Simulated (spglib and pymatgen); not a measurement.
```
Er3Fe2Ge3
1.0
    2.06764    -5.28890     0.00000
    2.06764     5.28890     0.00000
    0.00000     0.00000    13.69419
Er Fe Ge
6 4 6
Cartesian
  2.06764  -4.43633  12.16674
  2.06764   4.43633   1.52745
  2.06764   4.43633   5.31965
  2.06764  -4.43633   8.37454
  2.06764  -1.46640  10.27064
  2.06764   1.46640   3.42355
  2.06764  -3.02282   5.69514
  2.06764   3.02282   7.99905
  2.06764   3.02282  12.54223
  2.06764  -3.02282   1.15196
  2.06764  -1.30667  13.13533
  2.06764   1.30667   0.55886
  2.06764   1.30667   6.28824
  2.06764  -1.30667   7.40595
  2.06764   1.78447  10.27064
  2.06764  -1.78447   3.42355
```

Q: Give the reciprocal lattice vectors (with 2π) and the volume of the Brillouin zone.

A: rows in 1/Å:
```
 1.5194  -0.5940   0.0000
 1.5194   0.5940   0.0000
 0.0000   0.0000   0.4588
```

Zone volume 0.8282 Å⁻³.

Q: Reduce the Γ-centred 11×11×4 Monkhorst–Pack mesh by symmetry and time reversal: how many points are left?

A: 108 of 484.

Structure: Materials Project mp-1106108, relaxed with DFT. Worked out with spglib and pymatgen to 0.01 Å.
